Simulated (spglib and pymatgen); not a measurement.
```cif
data_Eu4Ga4
_chemical_formula_sum 'Eu4 Ga4'
_space_group_name_H-M_alt 'P-1'
_space_group_IT_number 2
_space_group_name_Hall '-P 1'
_cell_length_a 5.79140
_cell_length_b 6.23603
_cell_length_c 6.47865
_cell_angle_alpha 67.330
_cell_angle_beta 79.005
_cell_angle_gamma 83.697
loop_
_atom_site_label
_atom_site_type_symbol
_atom_site_symmetry_multiplicity
_atom_site_Wyckoff_symbol
_atom_site_fract_x
_atom_site_fract_y
_atom_site_fract_z
_atom_site_occupancy
Eu1 Eu 2 i 0.23760 0.14957 0.07825 1
Eu2 Eu 2 i 0.67545 0.30142 0.35078 1
Ga1 Ga 2 i 0.13989 0.24522 0.57145 1
Ga2 Ga 2 i 0.20903 0.61024 0.19346 1
```

Question: Decompose the zone-centre vibrations into irreducible representations and say which are IR or Raman active.

Answer: Point group -1, 8 atoms in the primitive cell, 24 modes. Γ = 12Ag + 12Au. Acoustic: 3Au. IR active: 9Au. Raman active: 12Ag. Silent: none. (Labels as in phonopy's character tables, standard setting.)

The structure is the DFT-relaxed one (GGA, GGA+U or r2SCAN) of Materials Project entry mp-1079244. (spglib and pymatgen; tolerance 0.01 Å.)
